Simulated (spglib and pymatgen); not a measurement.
Space group P-3 (No. 147); a = 5.3450 Å, b = 5.3450 Å, c = 7.9633 Å, α = 90.00°, β = 90.00°, γ = 120.00°

```csv
atom,site,symmetry,x,y,z
Ba,1a,-3..,0.0000,0.0000,0.0000
Al,2d,3..,0.3333,0.6667,0.2969
Si,2d,3..,0.6667,0.3333,0.2865
O,2d,3..,0.6667,0.3333,0.4874
O,6g,1,0.4376,0.0112,0.2096
```

Question: What layers does a cut along (100) meet, and what is the surface unit cell?

Answer: Surface mesh 5.345 Å × 7.963 Å, angle 90.0°, area 42.56 Å². The stacking repeats (up to a lateral shift) every 4.629 Å. Layers (atoms within 0.1 Å grouped), per mesh:

```csv
layer,height (Å),atoms,gap to next (Å)
1,0.00,Al O Si,0.46
2,0.46,O2,0.63
3,1.09,O2,0.46
4,1.54,Al O Si,1.54
5,3.09,O2 Ba,1.54
```

Coordinates from mp-1019535 of the Materials Project (computed, not measured). Worked out with spglib and pymatgen to 0.01 Å.
